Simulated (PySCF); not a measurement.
Gas-phase reaction: GaH3 + 3 C3H7 (i-propyl) ⇌ Ga(CH3)3 + 3 C2H5

Method: PySCF energies plus ideal-gas RRHO corrections (1 bar). S°(298 K) at PBE0/def2-TZVP differs from the NASA 1993 table for C2H5 (+9 J/mol/K); whether the harmonic model or the table's entry is off was not settled. † marks an energy on the PBE0/def2-TZVP geometry and frequencies; other levels use their own. MP2 and CCSD(T) freeze the core. 6-31G* has spherical d functions here. Open shells (unrestricted): C3H7 (i-propyl) (multiplicity 2), C2H5 (multiplicity 2); the rest are closed-shell singlets. B3LYP is the form with VWN-RPA correlation. Ga: all electrons, no relativistic terms. Methyl groups turn as free rotors in Ga(CH3)3. GaH3: computed as isolated molecules; such fragments, hydroxides, amides, oligomers or adducts are transient or little studied in the gas. MP2 isn't extrapolated to the basis-set limit; its ΔH°(298 K) is -40.4 kJ in def2-SVP and -82.8 kJ in def2-TZVPP. CCSD(T) isn't extrapolated to the basis-set limit. The harmonic model lacks anharmonicity and excited electronic states, which grow with temperature; levels with a mode under 35 cm⁻¹ are left out. Internal rotation in C3H7 (i-propyl), C2H5 is treated as a harmonic vibration of one conformer, which makes the entropy rough.

| level | ΔE electronic, kJ | ΔH°(298 K), kJ | ΔS°(298 K), J/K | ΔG°(2000 K), kJ |
|---|---|---|---|---|
| B3LYP/6-31G* | -37 | -30 | 27 | -76 |
| BLYP/def2-TZVP† | -57 | -51 | 25 | -94 |
| CCSD(T)/def2-SVP† | -32 | -26 | 25 | -69 |
| HF/def2-TZVP† | -49 | -44 | 25 | -87 |
| MP2/def2-SVP† | -46 | -40 | 25 | -83 |
| MP2/def2-TZVPP† | -88 | -83 | 25 | -126 |
| PBE/def2-TZVP† | -51 | -46 | 25 | -88 |
| PBE0/def2-TZVP | -52 | -46 | 25 | -89 |
| r2SCAN/def2-TZVP† | -59 | -53 | 25 | -96 |
| LDA/def2-TZVP† | -26 | -21 | 25 | -64 |
ΔH° is lowest at MP2/def2-TZVPP† and highest at LDA/def2-TZVP†. No reference value is set beside these.
